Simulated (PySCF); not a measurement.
Gas-phase reaction: 3 SnH2F2 + SnF2 + Cl2 ⇌ 2 SnH3Cl + 2 SnF4

Method: PySCF energies plus ideal-gas RRHO corrections (1 bar). † marks an energy on the PBE0/def2-TZVP geometry and frequencies. CCSD(T) freezes the core. All species are closed-shell singlets. B3LYP is the form with VWN-RPA correlation. Sn: scalar-relativistic def2 core potential, no spin-orbit coupling. SnH2F2, SnH3Cl: computed as isolated molecules; such fragments, hydroxides, amides, oligomers or adducts are transient or little studied in the gas. CCSD(T) isn't extrapolated to the basis-set limit; its ΔH°(298 K) is -230.8 kJ in def2-SVP and -218.4 kJ in def2-TZVPP. The harmonic model lacks anharmonicity and excited electronic states, which grow with temperature; levels with a mode under 35 cm⁻¹ are left out.

ΔH° and ΔS° at 298 K: B3LYP/def2-TZVP† -152 kJ, -180 J/K; BLYP/def2-TZVP† -120 kJ, -180 J/K; CCSD(T)/def2-SVP† -231 kJ, -180 J/K.

Question: With the heat capacities included, give log10 K (1 bar) at 500, 1200, 1400, 1600, 2000 K from B3LYP/def2-TZVP†, BLYP/def2-TZVP†, CCSD(T)/def2-SVP†.

Answer: 
```csv
T (K),B3LYP/def2-TZVP†,BLYP/def2-TZVP†,CCSD(T)/def2-SVP†
500,6.5,3.2,14.8
1200,-2.4,-3.8,1.0
1400,-3.3,-4.5,-0.4
1600,-4.0,-5.0,-1.4
2000,-4.8,-5.7,-2.8
```
